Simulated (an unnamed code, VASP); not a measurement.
# Cross-check of NiSb (Breithauptite) between VASP and the unnamed code, part 2 of 2

One calculation is typed for both programs; each brings its own data sets and cutoff. How far apart do they land?  The cell comes out of the VASP series on this material, whose earlier steps may have relaxed, scaled or displaced it; both programs get it as it stands.

VASP 6.6.1 and the unnamed code.

So far: Set-up; VASP: relaxation of cell and atoms, PBEsol with D3(BJ).

## 3. The unnamed code: relaxation of cell and atoms, PBEsol with D3(BJ)

Level of this step: the unnamed code beside VASP: Kohn-Sham DFT, plane waves, PBEsol with D3(BJ) (unnamed code).

The unnamed code runs on its default PAW (the set named soft_2) files.

The same cell, functional, mesh and smearing now go to the unnamed code, which takes its cutoff from its data sets.

The input, input.yaml:

```yaml
crystal:
  lattice:
    - [3.8652309666, 0.0, 0.0]
    - [-1.9326154833, 3.3473882086, 0.0]
    - [0.0, 0.0, 5.027174166]
  atoms:
    - { symbol: Sb, position: [0.6666666667, 0.3333333333, 0.75] }
    - { symbol: Sb, position: [0.3333333333, 0.6666666667, 0.25] }
    - { symbol: Ni, position: [0.0, 0.0, 0.5] }
    - { symbol: Ni, position: [0.0, 0.0, 0.0] }
hamiltonian:
  xc: pbesol
  pseudopotentials: { kind: paw }
  dispersion: d3bj
magnetization:
  spin_polarized: true
kpoints:
  mp_grid: { grid: [12, 12, 8] }
scf:
  occupations: { method: gaussian, width: 0.05 }
relax:
  f_tol: 0.01
  max_steps: 60
  cell: { stress_tol: 0.05 }
output:
  forces: true
  stress: true
```

Started as:

```sh
dft run input.yaml --threads 4 --pin off --max-ram 9216MiB --backend cpu --events-out ev --progress --plain --runs-dir out
```

Numbers of over 12 decimals in the logs are rounded to 6 here.

The program printed:

```text
Engine: dft, aarch64-unknown-linux-gnu
Pseudopotentials: kind: paw
Pseudopotential: Sb, paw, valence charge 15, recommended cutoff 420 eV (normal), Sb.paw
Pseudopotential: Ni, paw, valence charge 18, recommended cutoff 420 eV (normal), Ni.paw
Functional definition: PBEsol
  exchange = pbesol_x
  correlation = pbesol_c
Crystal: 4 atoms, lattice volume = 65.044 Å³
Basis set: ecut = 420 eV, 1265 PW (Γ), exchange–correlation on 54×54×72 points (8 copies of the dense FFT grid, shifted against one another)
Bands: 40, of which v1, the nominal top of the filled ones, is band 33 counted from 1 (32 counted from 0)
Symmetry: 24 space group operations
Space group: P63/mmc (ITA 194), of the structure as read, at distance tolerance 4.0e-5 Å
k-points: 95 of 1152
Non-local potential: Sb, projectors of the file, l = 0: 2, l = 1: 2, l = 2: 2, l = 3: 2
Non-local potential: Ni, projectors of the file, l = 0: 3, l = 1: 2, l = 2: 3, l = 3: 1
PAW form: soft (Blöchl's): semilocal exchange-correlation on the pseudo side does not see the compensation charge
PAW frozen core: Sb, regenerated for the run's functional, and the local potential with it (the file was generated under x = pbe(κ = 0.804, μ = 0.219515), c = pbe(β = 0.066725))
PAW frozen core: Ni, regenerated for the run's functional, and the local potential with it (the file was generated under x = pbe(κ = 0.804, μ = 0.219515), c = pbe(β = 0.066725))
PAW one-centre angular grid: Sb, 590 points (default); XC on 64 Gauss nodes
PAW one-centre angular grid: Ni, 590 points (default); XC on 64 Gauss nodes
Initial density: superposition of atomic densities (chi_scale 0.1, normalization cell, long waves kept (reshape's long-wave potential 0.00 eV rms))
Initial wavefunctions: pseudopotential atomic-orbital guess
Functional: x = pbesol(κ = 0.804, μ = 0.123457), c = pbesol(β = 0.046)
SCF iter   1: F=—  HF=-24433.556369 eV  |F-HF|=—  |Δ(HF+E_count)|=         —  Δρ=9.89e-2 (↑9.89e-2 ↓9.89e-2)  dr2=2.47e1  dr2_m=0.00e0  M=0.000 μB ∫|m|=0.000 μB  β_m=0.30  ethr=3.10e-3  ⟨swp⟩=6.5  Hψ=14843  notcnv=0  defer=2
preconditioner: auto → Kerker (q_TF=auto, 2.735 Å⁻¹)  [metal: Δε(μ)=0.020 eV  Ē_g=18.283 eV  σ=0.050 eV  W_gap=0.22  n_scr=22 (ndim 8)  ℏωp=32.6 eV  f_vac=0.000  D(μ)=1.67/eV (n_scr^D=8)]
spin=Collinear: Kerker preconditioning applied to the charge; magnetization (m = ρ↑ − ρ↓) channel mixes plain (no charge-response kernel on spin).
SCF iter   2: F=—  HF=-24430.602173 eV  |F-HF|=—  |Δ(HF+E_count)|=    2.95e0  Δρ=2.61e-2 (↑2.61e-2 ↓2.61e-2)  dr2=2.00e0  dr2_m=0.00e0  M=0.000 μB ∫|m|=0.000 μB  β_m=0.30  ethr=3.10e-3  ⟨swp⟩=3.2  Hψ=8633  notcnv=0  defer=210
preconditioner: auto → Resta (q_TF=auto, 2.735 Å⁻¹)  ε∞=4.2  [insulator: Δε(μ)=0.083 eV  Ē_g=18.102 eV  σ=0.050 eV  W_gap=0.55  n_scr=22 (ndim 8)  ℏωp=32.6 eV  f_vac=0.000  D(μ)=0.89/eV (n_scr^D=2)  ε∞_Penn≈4.2]
spin=Collinear: Resta preconditioning applied to the charge; magnetization (m = ρ↑ − ρ↓) channel mixes plain (no charge-response kernel on spin).
SCF iter   3: F=—  HF=-24429.949856 eV  |F-HF|=—  |Δ(HF+E_count)|=   6.52e-1  Δρ=1.64e-2 (↑1.64e-2 ↓1.64e-2)  dr2=1.48e0  dr2_m=0.00e0  M=0.000 μB ∫|m|=0.000 μB  β_m=0.51  ethr=3.03e-3  ⟨swp⟩=2.1  Hψ=5598  notcnv=0  defer=200
SCF iter   4: F=—  HF=-24427.071209 eV  |F-HF|=—  |Δ(HF+E_count)|=    2.88e0  Δρ=1.14e-1 (↑5.14e-2 ↓1.14e-1)  dr2=2.31e0  dr2_m=3.99e0  M=3.123 μB ∫|m|=3.123 μB  ethr=2.24e-3  ⟨swp⟩=2.8  Hψ=5698  notcnv=0  defer=199
Mixer restart at iter 4: flushing history
SCF iter   5: F=—  HF=-24429.081899 eV  |F-HF|=—  |Δ(HF+E_count)|=         —  Δρ=6.75e-2 (↑6.75e-2 ↓3.07e-2)  dr2=7.57e-1  dr2_m=1.38e0  M=0.805 μB ∫|m|=0.859 μB  β_m=0.51  ethr=2.24e-3  ⟨swp⟩=3.8  Hψ=13823  notcnv=0  defer=153
SCF iter   6: F=—  HF=-24429.465641 eV  |F-HF|=—  |Δ(HF+E_count)|=   3.84e-1  Δρ=6.80e-2 (↑1.58e-2 ↓6.80e-2)  dr2=1.49e0  dr2_m=9.53e-1  M=0.370 μB ∫|m|=0.435 μB  β_m=0.63  ethr=1.15e-3  ⟨swp⟩=2.6  Hψ=13450  notcnv=0  defer=345
SCF iter   7: F=—  HF=-24430.509440 eV  |F-HF|=—  |Δ(HF+E_count)|=    1.04e0  Δρ=9.01e-2 (↑9.01e-2 ↓5.92e-2)  dr2=9.72e0  dr2_m=1.60e-1  M=0.348 μB ∫|m|=0.399 μB  β_m=0.14  ethr=1.15e-3  ⟨swp⟩=3.6  Hψ=17163  notcnv=0  defer=413  recentre
SCF iter   8: F=—  HF=-24429.360210 eV  |F-HF|=—  |Δ(HF+E_count)|=    1.15e0  Δρ=2.59e-2 (↑2.32e-2 ↓2.59e-2)  dr2=9.39e-3  dr2_m=3.58e-1  M=0.255 μB ∫|m|=0.326 μB  β_m=0.39  ethr=1.15e-3  ⟨swp⟩=3.0  Hψ=17030  notcnv=0  defer=404
SCF iter   9: F=—  HF=-24429.430846 eV  |F-HF|=—  |Δ(HF+E_count)|=   7.06e-2  Δρ=2.95e-3 (↑2.94e-3 ↓2.95e-3)  dr2=5.07e-4  dr2_m=4.97e-3  M=0.014 μB ∫|m|=0.063 μB  β_m=0.43  ethr=1.42e-5  ⟨swp⟩=2.0  Hψ=14214  notcnv=0  defer=398
SCF iter  10: F=—  HF=-24429.431845 eV  |F-HF|=—  |Δ(HF+E_count)|=   9.99e-4  Δρ=1.48e-3 (↑1.48e-3 ↓8.44e-4)  dr2=2.72e-4  dr2_m=7.76e-4  M=0.005 μB ∫|m|=0.027 μB  β_m=0.63  ethr=7.68e-7  ⟨swp⟩=2.0  Hψ=11787  notcnv=0  defer=398
Mixer restart at iter 10: flushing history
SCF iter  11: F=—  HF=-24429.432148 eV  |F-HF|=—  |Δ(HF+E_count)|=         —  Δρ=3.53e-4 (↑3.53e-4 ↓3.53e-4)  dr2=2.34e-4  dr2_m=0.00e0  M=0.000 μB ∫|m|=0.000 μB  β_m=0.63  ethr=4.12e-7  ⟨swp⟩=5.8  Hψ=10800  notcnv=0  defer=182
[...]
SCF iter  16: F=-24429.432125 eV  HF=-24429.432125 eV  |F-HF|=2.03e-8  |Δ(HF+E_count)|=   6.69e-9  Δρ=3.21e-6 (↑3.21e-6 ↓3.21e-6)  dr2=1.95e-8  dr2_m=0.00e0  M=0.000 μB ∫|m|=0.000 μB  β_m=0.83  ethr=1.52e-10  ⟨swp⟩=1.0  Hψ=7782  notcnv=0
SCF iter  17: F=-24429.432125 eV  HF=-24429.432125 eV  |F-HF|=7.64e-10  |Δ(HF+E_count)|=   2.23e-9  Δρ=8.18e-7 (↑8.18e-7 ↓8.18e-7)  dr2=1.18e-9  dr2_m=0.00e0  M=0.000 μB ∫|m|=0.000 μB  ethr=2.95e-11  ⟨swp⟩=1.2  Hψ=8755  notcnv=0
SCF 1 converged in 17 iterations: F = -24429.432125 eV  dr2 = 1.18e-9
  greatest PAW one-centre occupation: 1.001 electrons in one spin orbital (limit 2), on the Ni atom at site 2 (counted from 0), in its partial waves of l = 1
the input gives no starting moments: this run first made a single point of its starting geometry. This run's own SCFs start from that state's density, with no starting moments from it.
Initial density: read from a saved state, or passed on in memory by an earlier SCF of this step, an earlier step, the calling program or the single point that the run made first
iter 1 solved again at ethr=1.03e-7 eV; its pass at ethr=3.10e-3 eV (dr2=6.83e-5 eV) is discarded
SCF iter   1: F=—  HF=-24429.432125 eV  |F-HF|=—  |Δ(HF+E_count)|=         —  Δρ=8.27e-7 (↑8.27e-7 ↓8.27e-7)  dr2=1.69e-9  dr2_m=0.00e0  M=0.000 μB ∫|m|=0.000 μB  β_m=0.30  ethr=1.03e-7  ⟨swp⟩=3.1  Hψ=26180  notcnv=0
eigensolver tolerance schedule: the retry pair's looser diagonalisation over-reported the residual by 40324.97 of it (diagonalisation noise at an unbounded share of the residual, at the tolerance the schedule requests for it); recorded, not acted on — ethr = c·dr2/N_el stays at c = 1.0e-1
preconditioner: auto → Kerker (q_TF=auto, 2.735 Å⁻¹)  [metal: Δε(μ)=0.055 eV  Ē_g=18.403 eV  σ=0.050 eV  W_gap=0.50  n_scr=22 (ndim 8)  ℏωp=32.6 eV  f_vac=0.002  D(μ)=1.50/eV (n_scr^D=8)]
spin=Collinear: Kerker preconditioning applied to the charge; magnetization (m = ρ↑ − ρ↓) channel mixes plain (no charge-response kernel on spin).
SCF iter   2: F=-24429.432125 eV  HF=-24429.432125 eV  |F-HF|=8.00e-11  |Δ(HF+E_count)|=   1.22e-8  Δρ=1.94e-7 (↑1.94e-7 ↓1.94e-7)  dr2=9.69e-11  dr2_m=0.00e0  M=0.000 μB ∫|m|=0.000 μB  ethr=2.57e-12  ⟨swp⟩=4.1  Hψ=13488  notcnv=0
SCF 2 converged in 2 iterations: F = -24429.432125 eV  dr2 = 9.69e-11
  greatest PAW one-centre occupation: 1.001 electrons in one spin orbital (limit 2), on the Ni atom at site 3 (counted from 0), in its partial waves of l = 1
relax step   1: F+E_penalty+E_count = -24429.43212483 eV  Δ(F+E_penalty+E_count) = +0.000e0 eV  max|allowed force component| = 6.939e-18 eV/Å  Δτ_max = 0.0000 Å  P = -0.052 GPa  Ω = 65.044 Å³  (2 SCF iters, dr2 threshold 1.00e-7 eV, accepted)
[...]
relax step   2: F+E_penalty+E_count = -24429.43214624 eV  Δ(F+E_penalty+E_count) = -2.141e-5 eV  max|allowed force component| = 5.551e-17 eV/Å  Δτ_max = 0.0000 Å  P = -0.001 GPa  Ω = 65.020 Å³  energy of the carried Pulay correction = +1.075e-5 eV  (4 SCF iters, dr2 threshold 3.05e-8 eV, accepted)
[...]
relax step   3: F+E_penalty+E_count = -24429.43213428 eV  Δ(F+E_penalty+E_count) = +1.196e-5 eV  max|allowed force component| = 5.551e-17 eV/Å  Δτ_max = 0.0000 Å  P = -0.000 GPa  Ω = 65.020 Å³  stress off target by 1.98e-2 GPa  SCF on the basis re-selected at this cell (its energy is not comparable with the rows above)  (6 SCF iters)
basis re-selected at this cell: Δ(F+E_penalty+E_count) = +1.196e-5 eV, ΔP = +0.000 GPa vs the last step (what re-selecting the basis moved, of the pressure what is left beyond the Pulay correction that the steps carried, after the strain that the cell walked since its last selection, with what the two solves' SCF thresholds leave and, on support functions, any second-order correction that the steps lacked; it is no m [...]
SCF converged after 6 iterations
Magnetization: 0.0000 μB (33.0000 up, 33.0000 down)
Absolute magnetization: 0.0000 μB (∫|ρ↑−ρ↓|)
Spin contamination: 0.0000 ħ² per cell (⟨S²⟩ above its minimum at these occupations)
Per-site moments (μB) at R_I (Å): [(0.0, 1.056390), (0.0, 1.056390), (0.0, 1.036433), (0.0, 1.036433)]
Free energy (F): -24429.432134 eV
Harris-Foulkes:  -24429.432134 eV  (|F-HF|=7.28e-12)
Internal energy: -24429.430234 eV  (E = F + TS)
E sigma→0 (E₀):  -24429.431184 eV
Entropy (-TS):   -0.001900 eV (-0.475 meV/atom)
Fermi energy:    16.234348 eV
--- Per-component energies (eV) ---
  E_band       = -807.936391
  E_kinetic    = 994.052235
  E_local      = -10848.545535  (includes V_loc(G=0)·N_el)
  E_nonlocal   = 2013.104196
  E_hartree    = 4754.315754
  E_xc         = -448.084221
  E_vxc        = -417.637983  (∫ρ·V_xc dr)
  E_paw        = -12201.696634  (= ΣΔE_a)
  E_vpaw       = -2057.541509  (= ΣTr[D̂ρ^β])
  E_aug_tail   = 0.000995  (compensation charges beyond the density's cutoff)
  E_ewald      = -8691.526251
  E_disp       = -2.109064  (pairwise vdW)
  E_core_change = 1.058292  (= ΣΔE_core)
  E_smearing   = -0.001900  (= −TS)
  E_closure    = -0.000000  (closes the sum)
  Σ components = -24429.432134   (vs F -24429.432134, Δ=0.00e0)
--- Forces (eV/Å), atoms counted from 1 ---
  atom   1  Sb     0.00000000    -0.00000000     0.00000000
  atom   2  Sb     0.00000000     0.00000000     0.00000000
  atom   3  Ni    -0.00000000     0.00000000     0.00000000
  atom   4  Ni    -0.00000000     0.00000000     0.00000000
  max |Σ_I F_I| component: 4.63e-18 eV/Å
--- Stress (GPa, compression-positive) ---
        0.009427       0.000000       0.000000
       -0.000000       0.009427       0.000000
        0.000000       0.000000      -0.019785
  P = ⅓ Tr σ = -0.0003 GPa (-0.003 kbar)
--- Relaxed structure (2 steps of the walk, 2 accepted, 1 SCFs on fresh bases) ---
  F+E_penalty+E_count = -24429.43213428 eV   max|allowed force component| = 5.551e-17 eV/Å   (the final SCF, on the basis selected at the relaxed cell)
  cell:  # Å, volume = 65.0198 Å³
    - [3.865305, 0.0, 0]
    - [-1.932652, 3.347452, 0]
    - [0, 0, 5.025130]
  atoms:
    - { symbol: Sb, position: [0.666667, 0.333333, 0.75] }
    - { symbol: Sb, position: [0.333333, 0.666667, 0.25] }
    - { symbol: Ni, position: [0, 0, 0.5] }
    - { symbol: Ni, position: [0, 0, 0] }
```

Wall time 19 s (4 threads of Arm Neoverse V1, shared host); peak memory 0.63 GiB; 70 s of CPU time.

## 4. Differences

Known differences besides the PAW data sets themselves: both relaxations stop at a tolerance, which leaves soft axes loose, and VASP keeps its plane-wave basis; the data sets hold 66 valence electrons in the unnamed code (default PAW (the set named soft_2) files) and 30 in VASP; the cutoff is 420 eV in the unnamed code and 450 eV in VASP; the unnamed code makes its cores anew for this functional, VASP keeps those of its PBE data sets; the unnamed code adds a Pulay correction to the stress that steers its cell, VASP none. Total energies have different zeros and are not compared.

Compared:

```csv
quantity,unnamed code,VASP,difference
volume (Å³),65.02,65.04,-0.04 %
"edge a after relaxation, in the typed setting (Å)",3.865,3.865,+0.00 %
"edge c after relaxation, in the typed setting (Å)",5.025,5.027,-0.04 %
```

The walks stopped with 0.00 GPa left in the unnamed code and -0.02 GPa in VASP; each walk ends within a tolerance, so the volume difference is uncertain by about these residues over the bulk modulus, most in soft cells.

## 5. Summary of results

* difference in edge c after relaxation, in the typed setting (relaxation of cell and atoms, PBEsol with D3(BJ)): -0.042 %

In words: The difference in edge c after relaxation, in the typed setting is -0.042 % (relaxation of cell and atoms, PBEsol with D3(BJ)), within the 1.2 % picked in this series as the mark of a large difference, as far as the stopping tolerances let one tell. How closely two codes agree says nothing of how well the functional describes the real material.

[Lines on the potential files, build, host, timing and source positions are cut from VASP's logs without a mark.]

[Logs are printed without paths, hosts, clocks, repeated set-up lines and the standing remarks that a program may print on its own settings, such as how far it seeks lower states.]

[Hosts, paths, dates, database ids (printed as entryN), source tags and the programs' standing remarks are cut or masked in the printed files.]
